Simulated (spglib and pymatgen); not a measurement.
Space group P4₂/mnm (No. 136); a = 6.9879 Å, b = 6.9879 Å, c = 3.7199 Å, α = 90.00°, β = 90.00°, γ = 90.00°

```json
[
 {"atom": "Hf", "site": "2b", "symmetry": "m.mm", "x": "0.0000", "y": "0.0000", "z": "0.5000"},
 {"atom": "Ni", "site": "8i", "symmetry": "m..", "x": "0.0907", "y": "0.3440", "z": "0.0000"},
 {"atom": "As", "site": "4g", "symmetry": "m.2m", "x": "0.2836", "y": "0.2836", "z": "0.5000"}
]
```

In the conventional cell, repeated periodically, the Hf atom at (0.0000, 0.0000, 0.5000) of the first cell is replaced by Sc; no atom relaxes.

Task: Which space group has the crystal after this change?

Result: Orthorhombic, point group mmm (order 8, from 16), Pearson symbol oS28. Sites in one of the equivalent settings:

Space group Cmmm (No. 65); a = 9.882 Å, b = 9.882 Å, c = 3.720 Å, α = 90.00°, β = 90.00°, γ = 90.00°

```csv
atom,site,symmetry,x,y,z
Hf,2b,mmm,0.0000,0.5000,0.0000
Sc,2d,mmm,0.5000,0.5000,0.5000
Ni,8q,..m,0.2827,0.1267,0.5000
Ni,8p,..m,0.1267,0.2173,0.0000
As,4j,m2m,0.5000,0.2164,0.5000
As,4g,2mm,0.2164,0.0000,0.0000
```

Coordinates from mp-1104089 of the Materials Project (computed, not measured). Worked out with spglib and pymatgen to 0.01 Å.
